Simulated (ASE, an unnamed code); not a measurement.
# Electronic structure of random fcc alloy of Ir and Pd (108 atoms)

Aim: energy, forces and density of states of random fcc alloy of Ir and Pd (108 atoms) at a fixed geometry.

Program: the unnamed code. Level of theory: Kohn-Sham DFT, PBE, PAW (set soft_2), plane waves. Results are calculated unless marked as measured.

## 1. Starting point

The cell holds 108 atoms: 27 Pd and 81 Ir. Its edges and angles: a = 11.555 Å, b = 11.555 Å, c = 11.555 Å, α = 90.0°, β = 90.0°, γ = 90.0°. It derives from Ir (fcc) and Pd, repeated 3×3×3. Fcc Ir, 3 x 3 x 3 conventional cells, 27 of 108 Ir sites given to Pd at random (x = 0.250), lattice by Vegard's rule (a = 3.852 Å); not relaxed, displaced by a Gaussian of 0.02 Å.

Limits known from the start: The host structure and its lattice constant were typed by rule, without a check against the phase diagram. The electron count is odd and the run has no spin polarisation. The levels lack spin–orbit coupling, which is large for the heavy elements here.

## 2. Plane-wave single point

The electrons are solved once, with the atoms held.

input.yaml

```yaml
crystal:
  lattice:
    - [11.5554, 0.0, 0.0]
    - [0.0, 11.5554, 0.0]
    - [0.0, 0.0, 11.5554]
  atoms:
    - { symbol: Pd, position: [0.99667, 0.99857, 0.99676] }
    - { symbol: Pd, position: [0.9976, 0.16719, 0.16536] }
    - { symbol: Ir, position: [0.16478, 0.00038, 0.16679] }
    - { symbol: Pd, position: [0.167, 0.16431, 0.99962] }
    - { symbol: Pd, position: [0.99986, 0.00217, 0.33149] }
    - { symbol: Pd, position: [0.00063, 0.16531, 0.5007] }
    - { symbol: Ir, position: [0.16914, 0.99852, 0.50043] }
    - { symbol: Ir, position: [0.16634, 0.1651, 0.33173] }
    - { symbol: Ir, position: [0.0005, 0.001, 0.66514] }
    - { symbol: Ir, position: [0.00318, 0.16438, 0.83398] }
    - { symbol: Ir, position: [0.16618, 0.99827, 0.83189] }
    - { symbol: Ir, position: [0.16636, 0.16669, 0.66333] }
    - { symbol: Pd, position: [0.9991, 0.33304, 0.99871] }
    - { symbol: Ir, position: [7.0e-05, 0.49741, 0.1665] }
    - { symbol: Ir, position: [0.16697, 0.33739, 0.16638] }
    - { symbol: Pd, position: [0.16892, 0.49859, 0.99852] }
    - { symbol: Ir, position: [0.00078, 0.33264, 0.33376] }
    - { symbol: Pd, position: [0.00114, 0.49952, 0.49942] }
    - { symbol: Ir, position: [0.16607, 0.33432, 0.49943] }
    - { symbol: Ir, position: [0.16724, 0.50027, 0.33353] }
    - { symbol: Pd, position: [0.99872, 0.33088, 0.66207] }
    - { symbol: Ir, position: [0.99996, 0.49963, 0.83165] }
    - { symbol: Ir, position: [0.16886, 0.33349, 0.83431] }
    - { symbol: Ir, position: [0.16187, 0.49981, 0.66843] }
    - { symbol: Ir, position: [0.99785, 0.66892, 0.00413] }
    - { symbol: Ir, position: [0.99782, 0.8291, 0.16734] }
    - { symbol: Ir, position: [0.16584, 0.66786, 0.16532] }
    - { symbol: Pd, position: [0.16821, 0.83317, 0.0002] }
    - { symbol: Pd, position: [0.0034, 0.66536, 0.33471] }
    - { symbol: Ir, position: [0.00125, 0.83554, 0.49953] }
    - { symbol: Ir, position: [0.16849, 0.66611, 0.49738] }
    - { symbol: Ir, position: [0.16781, 0.83413, 0.33705] }
    - { symbol: Ir, position: [0.00074, 0.66517, 0.66869] }
    - { symbol: Ir, position: [0.0007, 0.83305, 0.83286] }
    - { symbol: Ir, position: [0.16744, 0.66554, 0.83493] }
    - { symbol: Ir, position: [0.16591, 0.83292, 0.66531] }
    - { symbol: Ir, position: [0.33423, 0.00284, 0.9959] }
    - { symbol: Ir, position: [0.33085, 0.16358, 0.16517] }
    - { symbol: Pd, position: [0.50573, 0.00104, 0.16715] }
    - { symbol: Pd, position: [0.50007, 0.16615, 0.00022] }
    - { symbol: Ir, position: [0.33021, 0.99862, 0.33359] }
    - { symbol: Ir, position: [0.32788, 0.16784, 0.50072] }
    - { symbol: Ir, position: [0.49973, 0.0007, 0.50278] }
    - { symbol: Ir, position: [0.50023, 0.16537, 0.33097] }
    - { symbol: Pd, position: [0.33162, 0.9989, 0.66429] }
    - { symbol: Ir, position: [0.33426, 0.16903, 0.83388] }
    - { symbol: Ir, position: [0.49711, 0.99743, 0.83284] }
    - { symbol: Ir, position: [0.49885, 0.16461, 0.66423] }
    - { symbol: Ir, position: [0.33214, 0.33464, 0.00023] }
    - { symbol: Ir, position: [0.33697, 0.49993, 0.16607] }
    - { symbol: Ir, position: [0.50048, 0.33295, 0.16969] }
    - { symbol: Pd, position: [0.49904, 0.50224, 0.00234] }
    - { symbol: Ir, position: [0.33587, 0.33506, 0.33355] }
    - { symbol: Ir, position: [0.33379, 0.49814, 0.49938] }
    - { symbol: Ir, position: [0.49828, 0.3328, 0.50254] }
    - { symbol: Ir, position: [0.50003, 0.50187, 0.332] }
    - { symbol: Ir, position: [0.33578, 0.33442, 0.66915] }
    - { symbol: Ir, position: [0.33642, 0.49704, 0.83281] }
    - { symbol: Pd, position: [0.4994, 0.33323, 0.83636] }
    - { symbol: Ir, position: [0.49788, 0.49886, 0.66704] }
    - { symbol: Ir, position: [0.33423, 0.66468, 0.00082] }
    - { symbol: Ir, position: [0.33383, 0.83349, 0.16891] }
    - { symbol: Ir, position: [0.49919, 0.66379, 0.16751] }
    - { symbol: Ir, position: [0.49753, 0.83092, 0.99936] }
    - { symbol: Ir, position: [0.33349, 0.66493, 0.33186] }
    - { symbol: Ir, position: [0.32996, 0.82957, 0.50034] }
    - { symbol: Ir, position: [0.50018, 0.669, 0.49838] }
    - { symbol: Pd, position: [0.49985, 0.8317, 0.33442] }
    - { symbol: Ir, position: [0.33111, 0.66593, 0.66539] }
    - { symbol: Pd, position: [0.33319, 0.8345, 0.83337] }
    - { symbol: Ir, position: [0.50068, 0.66704, 0.82975] }
    - { symbol: Pd, position: [0.49705, 0.83286, 0.67012] }
    - { symbol: Ir, position: [0.66753, 0.99862, 0.99958] }
    - { symbol: Pd, position: [0.66497, 0.1653, 0.16871] }
    - { symbol: Ir, position: [0.83514, 0.99813, 0.16579] }
    - { symbol: Ir, position: [0.83341, 0.16725, 0.00044] }
    - { symbol: Pd, position: [0.66802, 0.99933, 0.33433] }
    - { symbol: Ir, position: [0.66549, 0.16434, 0.50156] }
    [... 24 atom lines left out ...]
    - { symbol: Ir, position: [0.83397, 0.66648, 0.49974] }
    - { symbol: Ir, position: [0.83065, 0.83271, 0.33485] }
    - { symbol: Pd, position: [0.66478, 0.66599, 0.6654] }
    - { symbol: Pd, position: [0.66523, 0.83424, 0.83199] }
    - { symbol: Pd, position: [0.83385, 0.6684, 0.83339] }
    - { symbol: Ir, position: [0.83236, 0.8355, 0.66785] }
kpoints:
  mp_grid: { grid: [2, 2, 2] }
hamiltonian:
  xc: pbe
scf:
  occupations: { method: fermi_dirac, width: 0.1 }
output:
  forces: true
  stress: true
  populations: true
  dos:
    method: { smearing: { sigma: 0.15 } }
    de: 0.1
    projected: { site_lists: { Ir: [Ir], Pd: [Pd] } }
  eigenvalues: true
  write_density: true
  write_potential: true
  volumetric_format: npy
```

On the command line:

```console
dft run input.yaml --threads 8 --pin off --max-ram 15872MiB --backend cpu --events-out ev --progress --plain --runs-dir out
```

Numbers of over 12 decimals in the logs are rounded to 6 here.

Output:

```text
Engine: dft, aarch64-unknown-linux-gnu
Pseudopotentials: kind: paw
Pseudopotential: Pd, paw, valence charge 18, recommended cutoff 420 eV (normal), Pd.paw
Pseudopotential: Ir, paw, valence charge 17, recommended cutoff 420 eV (normal), Ir.paw
Functional definition: PBE
  parameter kappa = 0.804
  parameter beta = 0.066725
  exchange = pbe_x(kappa = kappa, mu = beta*pi^2/3)
  correlation = pbe_c(beta = beta)
Crystal: 108 atoms, lattice volume = 1542.961 Å³
Basis set: ecut = 420 eV, 30095 PW (Γ), exchange–correlation on 160×160×160 points (8 copies of the dense FFT grid, shifted against one another)
Bands: 1118, of which v1, the nominal top of the filled ones, is band 932 counted from 1 (931 counted from 0)
Symmetry: 1 space group operations
Space group: P1 (ITA 1), of the structure as read, at distance tolerance 1.2e-4 Å
k-points: 8
Non-local potential: Pd, projectors of the file, l = 0: 2, l = 1: 2, l = 2: 2, l = 3: 1
Non-local potential: Ir, projectors of the file, l = 0: 3, l = 1: 2, l = 2: 2, l = 3: 1
PAW form: soft (Blöchl's): semilocal exchange-correlation on the pseudo side does not see the compensation charge
PAW one-centre angular grid: Pd, 590 points (default); XC on 64 Gauss nodes
PAW one-centre angular grid: Ir, 590 points (default); XC on 64 Gauss nodes
Initial density: superposition of atomic densities (neutral atoms: chi_scale 0, normalization atom), corrected by the library's trained network
Initial wavefunctions: pseudopotential atomic-orbital guess
Functional: x = pbe(κ = 0.804, μ = 0.219515), c = pbe(β = 0.066725)
[...]
E_paw        = -848338.469632  (= ΣΔE_a)
  E_vpaw       = -27653.395551  (= ΣTr[D̂ρ^β])
  E_aug_tail   = 0.010050  (compensation charges beyond the density's cutoff)
  E_ewald      = -275379.823927
  E_smearing   = -4.007140  (= −TS)
  E_closure    = 0.000000  (closes the sum)
  Σ components = -1155018.080125   (vs F -1155018.080125, Δ=0.00e0)
--- Forces (eV/Å), atoms counted from 1 ---
  atom   1  Pd     0.32940249     0.03944547     0.48307401
  atom   2  Pd     0.18332054     0.18617922     0.24836323
  atom   3  Ir     0.92676472    -0.64937605     0.37421345
  atom   4  Pd     0.14018037     0.33214889    -0.03011957
  atom   5  Pd    -0.24156246    -0.70028834     0.16745193
  atom   6  Pd    -0.05200392     0.07406958    -0.58781612
  atom   7  Ir    -0.15065000     0.08988806    -0.20025785
  atom   8  Ir     0.89216551     0.73367995    -0.34754789
[...]
atom  13  Pd     0.00298096     0.05556146     0.01866301
  atom  14  Ir    -0.17165162     0.15890934     0.82391081
[...]
atom 107  Pd    -0.12013965    -0.41314098    -0.12034709
  atom 108  Ir     0.60786393     0.16935736    -0.97649934
  max |Σ_I F_I| component: 9.84e-6 eV/Å
--- Stress (GPa, compression-positive) ---
        7.708652      -0.002214      -0.104953
       -0.002214       7.945557      -0.011541
       -0.104953      -0.011541       7.806587
  P = ⅓ Tr σ = 7.8203 GPa (78.203 kbar)
--- Band table (eV; the first three rows and the last of 8) ---
  k-point 0: bands = ["-68.5046", "-68.4702", "-68.4382", "-68.4370", [... 1102 levels ...], "33.0105", "33.0395", "33.0728", "33.1906", "33.2479", "33.2892", "33.3721", "33.4661", "33.6237", "33.6584", "33.7593", "33.8094"]
[...]
--- Löwdin populations: 108 sites ---
  site symbol       q [e]
     0     Pd     17.1474
     1     Pd     17.1838
     2     Ir     17.0997
[...]
107     Ir     17.0029
  spilling = 0.014044 (of n_electrons = 1863.000000)
[key lines of the parts left out:]
SCF converged after 9 iterations
Free energy (F): -1155018.080125 eV
Fermi energy:    24.345105 eV
```

Wall time 9.9 min (8 threads of Arm Neoverse V2, shared host); peak memory 12 GiB.

Reading the cycles: dr2 is the Hartree energy of the density residual (eV), the measure of convergence; HF is the Harris–Foulkes estimate of the energy, which meets the free energy F at convergence.

The program notes that it cut back its work space to fit the memory limit.

Numbers from this run:

```yaml
free_energy: -1155018.0801 eV
free_energy_per_atom: -10694.6119 eV/atom
scf_cycles: 9
pressure: 7.82 GPa
r_m_s_force_component: 0.4689 eV/Å
longest_force: 1.522 eV/Å
fermi_energy: 24.35 eV
levels_partly_filled_by_over_2_per_cent: 367
spilling_of_the_projection: 0.01404
```

Length of the force by element:

| element | coordination | atoms | mean length of the force (eV/Å) | spread | least | most |
| --- | --- | --- | --- | --- | --- | --- |
| Ir | all | 81 | 0.804 | 0.327 | 0.215 | 1.52 |
| Pd | all | 27 | 0.537 | 0.297 | 0.0587 | 1.29 |

Density of states as counts of states in windows of 1 eV (from the Fermi level), total and the larger projections:

| from (eV) | to (eV) | total | Ir d | Pd d | Ir s |
| --- | --- | --- | --- | --- | --- |
| -18 | -11 | 0.0 | 0.0 | 0.0 | 0.0 |
| -11 | -10 | 0.6 | 0.0 | 0.0 | 0.6 |
| -10 | -9 | 5.8 | 0.1 | 0.0 | 5.6 |
| -9 | -8 | 13.2 | 0.9 | 0.3 | 11.6 |
| -8 | -7 | 41.0 | 17.5 | 4.1 | 18.7 |
| -7 | -6 | 122.8 | 79.0 | 22.5 | 18.9 |
| -6 | -5 | 118.1 | 78.6 | 32.2 | 4.4 |
| -5 | -4 | 142.1 | 89.5 | 43.5 | 5.4 |
| -4 | -3 | 187.3 | 116.8 | 57.6 | 6.9 |
| -3 | -2 | 121.7 | 77.5 | 34.3 | 4.7 |
| -2 | -1 | 125.8 | 87.7 | 28.9 | 4.1 |
| -1 | 0 | 113.5 | 84.4 | 22.1 | 3.4 |
| 0 | 1 | 127.1 | 102.6 | 17.0 | 3.9 |
| 1 | 2 | 51.1 | 37.5 | 2.9 | 6.3 |
| 2 | 3 | 29.0 | 10.5 | 1.4 | 9.2 |
| 3 | 4 | 25.2 | 6.5 | 0.6 | 5.2 |
| 4 | 5 | 23.5 | 4.3 | 0.4 | 6.9 |

The stored curve holds about 992 of the 1863 electrons; the rest, give or take the few that broadening carries across the Fermi level, lie in deeper levels below its range.

The levels nearest the highest filled one (over half full), pooled over k-points and spins:

| level less the highest filled one (eV) | occupation |
| --- | --- |
| -0.011 | 1.06 |
| -0.007 | 1.04 |
| -0.0046 | 1.03 |
| -0.0035 | 1.02 |
| -0.0012 | 1.01 |
| 0 | 1.00 |
| 0.0031 | 0.99 |
| 0.004 | 0.985 |
| 0.0053 | 0.979 |
| 0.0057 | 0.977 |
| 0.0099 | 0.956 |
| 0.0113 | 0.949 |

Valence density in the ac plane at fractional y = 0.000, with atoms of Pd and Ir within 0.2 Å of it. It is the smooth field of the valence electrons, not physical close to the nuclei.

Ten even steps from '0' (0 e/Å³) to '9' (13 e/Å³), each cell a mean:
```
841000000256410000002554100000037
200000000012100000000111000000001
000013210000000232100000001320000
000156630000001566300000015662000
000146520000001465200000014652000
000001100000000011000000001110000
310000000123100000001332000000012
651000000389610000003665100000026
641000000378510000002553100000025
110000000011000000000110000000001
000013310000000233100000002321000
000146630000001566300000015662000
000035520000001355200000014552000
000001100000000011000000001110000
320000000123100000001342000000012
961000000366410000003897100000038
851000000255310000002685100000027
100000000011000000000110000000001
000023210000000133100000001321000
000156630000001599500000014663000
000145520000000377300000013552000
000001100000000011000000000110000
310000000022100000001232000000013
951000000256510000002665100000048
```
Columns run along a (11.6 Å), rows up along c (11.6 Å). Atoms in or near the plane, at fractional coordinates: Pd at (0.00, 0.00), Ir at (0.16, 0.17), Pd at (0.00, 0.33), Ir at (0.17, 0.50), Ir at (0.00, 0.67), Ir at (0.17, 0.83), Ir at (0.33, 0.00), Pd at (0.51, 0.17), Ir at (0.33, 0.33), Ir at (0.50, 0.50), Pd at (0.33, 0.66), Ir at (0.50, 0.83), Ir at (0.67, 0.00), Ir at (0.84, 0.17) and more.

Electrostatic potential energy in the ac plane at fractional y = 0.000, with atoms of Pd and Ir within 0.2 Å of it. With pseudopotentials it is smooth inside the atoms' cores, unlike the true potential.

Ten even steps from '0' (-52 eV) to '9' (27 eV), each cell a mean:
```
137999998410258999984102699999841
678998899755689888998656899889986
999853468999997434689999975346899
998510037999985100379999851003799
999620138999985201489999852014899
889865679999998656899888986568998
357999999754689999986334799999864
015899998410269999973001589999730
025899998521379999984112699999841
568998899866789888998667898889976
999853358999997423689999974336899
999610027999985100379999851003799
999620137999996211489999952014899
999875679988998766899989986568999
468999998633579999997445899999975
026999997300159999984102699999841
136999997310269999985213699999852
678988899765789988998767999889986
999743468999998644689999985336899
998510037999997300379999951003799
999620148999997412479999962013799
999865679998999866899888987557999
468999999643579999986434799999975
036999997300158999973001589999741
```
Columns run along a (11.6 Å; values clipped at the 3rd and 97th percentile), rows up along c (11.6 Å). Atoms in or near the plane, at fractional coordinates: Pd at (0.00, 0.00), Ir at (0.16, 0.17), Pd at (0.00, 0.33), Ir at (0.17, 0.50), Ir at (0.00, 0.67), Ir at (0.17, 0.83), Ir at (0.33, 0.00), Pd at (0.51, 0.17), Ir at (0.33, 0.33), Ir at (0.50, 0.50), Pd at (0.33, 0.66), Ir at (0.50, 0.83), Ir at (0.67, 0.00), Ir at (0.84, 0.17) and more.

Within 0.4 eV of the Fermi level the largest share is Ir d (79 % of the projected weight).

## 3. Local order

These statistics describe the geometry on which the runs were made.

Density 19.8 g/cm³, 14.29 Å³ an atom.

g(r), total and by pair (bins of 0.2 Å):

| r (Å) | total | Ir-Ir | Ir-Pd | Pd-Pd |
| --- | --- | --- | --- | --- |
| 2.60 | 1.96 | 2.02 | 1.96 | 1.42 |
| 2.80 | 7.21 | 7.05 | 7.64 | 6.55 |
| 3.00 | 0.00 | 0.00 | 0.00 | 0.00 |
| 3.20 | 0.00 | 0.00 | 0.00 | 0.00 |
| 3.40 | 0.00 | 0.00 | 0.00 | 0.00 |
| 3.60 | 0.00 | 0.00 | 0.00 | 0.00 |
| 3.80 | 2.19 | 2.19 | 2.19 | 2.27 |
| 4.00 | 0.10 | 0.12 | 0.07 | 0.11 |
| 4.20 | 0.00 | 0.00 | 0.00 | 0.00 |
| 4.40 | 0.00 | 0.00 | 0.00 | 0.00 |
| 4.60 | 1.72 | 1.75 | 1.77 | 1.08 |
| 4.80 | 4.41 | 4.30 | 4.61 | 4.29 |
| 5.00 | 0.00 | 0.00 | 0.00 | 0.00 |
| 5.20 | 0.00 | 0.00 | 0.00 | 0.00 |
| 5.40 | 2.24 | 2.23 | 2.25 | 2.22 |
| 5.60 | 0.06 | 0.06 | 0.07 | 0.00 |
| 5.80 | 0.00 | 0.00 | 0.00 | 0.00 |
| 6.00 | 2.39 | 2.43 | 2.33 | 2.33 |
| 6.20 | 1.29 | 1.29 | 1.21 | 1.75 |
| 6.40 | 0.00 | 0.00 | 0.00 | 0.00 |
| 6.60 | 0.86 | 0.88 | 0.80 | 1.02 |
| 6.80 | 0.16 | 0.15 | 0.19 | 0.11 |
| 7.00 | 0.00 | 0.00 | 0.00 | 0.00 |
| 7.20 | 5.25 | 5.29 | 5.15 | 5.58 |
| 7.40 | 0.00 | 0.00 | 0.00 | 0.00 |
| 7.60 | 0.26 | 0.23 | 0.29 | 0.34 |
| 7.80 | 0.32 | 0.34 | 0.28 | 0.25 |

Neighbours by pair of elements; one cutoff, the widest of the pairs' first minima of g(r), serves all pairs of this metal:

| pair A-B | cutoff (Å) | bonds | mean length (Å) | spread (Å) | shortest (Å) | B about A | A about B |
| --- | --- | --- | --- | --- | --- | --- | --- |
| Ir-Ir | 3.18 | 359 | 2.72 | 0.03 | 2.64 | 8.86 | 8.86 |
| Ir-Pd | 3.18 | 254 | 2.73 | 0.028 | 2.66 | 3.14 | 9.41 |
| Pd-Pd | 3.18 | 35 | 2.72 | 0.026 | 2.64 | 2.59 | 2.59 |

How many atoms have how many bonded neighbours:

| element | mean | 12 |
| --- | --- | --- |
| Ir | 12 | 81 |
| Pd | 12 | 27 |

First main peaks of g(r), for some of the pairs, lie near 2.72 Å (Ir-Ir), 2.72 Å (Ir-Pd) and 2.72 Å (Pd-Pd). With the cutoffs above, all Ir atoms have 12 and all Pd atoms have 12 bonded neighbours.

A closer look about Ir44, which bears the longest force: 13 atoms, nearest first, numbered in the order of the input, with positions taken from that point.

| atom | x | y | z | distance (Å) | bonds | Fx | Fy | Fz (eV/Å) |
| --- | --- | --- | --- | --- | --- | --- | --- | --- |
| Ir44 | 0.00 | 0.00 | 0.00 | 0.00 | 12 | -0.82 | 0.63 | 1.12 |
| Pd74 | 1.90 | 0.00 | -1.87 | 2.67 | 12 | 0.83 | 0.42 | -0.20 |
| Pd39 | 0.06 | -1.90 | -1.89 | 2.68 | 12 | -1.14 | -0.58 | -0.13 |
| Ir51 | 0.00 | 1.94 | -1.86 | 2.69 | 12 | -0.32 | -0.02 | -0.15 |
| Pd77 | 1.94 | -1.92 | 0.04 | 2.73 | 12 | 0.10 | 0.03 | 0.07 |
| Ir53 | -1.90 | 1.96 | 0.03 | 2.73 | 12 | -0.63 | -0.56 | -0.05 |
| Ir38 | -1.96 | -0.02 | -1.92 | 2.74 | 12 | 0.07 | 0.55 | 0.60 |
| Ir78 | 1.91 | -0.01 | 1.97 | 2.74 | 12 | 0.20 | 0.56 | -0.45 |
| Ir43 | -0.01 | -1.90 | 1.99 | 2.75 | 12 | -0.24 | 0.19 | -0.54 |
| Ir41 | -1.96 | -1.93 | 0.03 | 2.75 | 12 | -0.10 | 0.25 | 0.20 |
| Ir55 | -0.02 | 1.93 | 1.98 | 2.77 | 12 | 0.34 | -0.16 | -0.49 |
| Ir89 | 1.94 | 1.98 | 0.03 | 2.78 | 12 | 0.06 | -0.43 | 0.67 |
| Ir42 | -1.99 | 0.03 | 1.96 | 2.80 | 12 | 0.72 | 0.20 | -0.73 |

The column of bonds counts only the pairs Ir-Ir within 3.18 Å, Ir-Pd within 3.18 Å, Pd-Pd within 3.18 Å; other neighbours, such as metal atoms beside each other in a compound, aren't counted, and periodic images can show an atom twice.

## 4. Results

```json
{
 "free energy per atom": "-10694.6119 eV/atom",
 "density": "19.85 g/cm³",
 "pressure": "7.82 GPa",
 "r.m.s. force component": "0.4689 eV/Å",
 "wall time of the 1 DFT run": "9.9 min"
}
```

What this shows: 367 levels are partly filled, by over 2 % (on the run's k-points), as in a metal. With the cutoffs above, all Ir atoms have 12 and all Pd atoms have 12 bonded neighbours.

Caveats: The geometry was built by rule, was displaced at random and isn't relaxed at this level: its force components are 0.47 eV/Å r.m.s. The pressure of 7.8 GPa means that a free cell would grow at this level.

[Logs are printed without paths, hosts, clocks, repeated set-up lines and the standing remarks that a program may print on its own settings, such as how far it seeks lower states.]

[Hosts, paths, dates, database ids (printed as entryN), source tags and the programs' standing remarks are cut or masked in the printed files.]
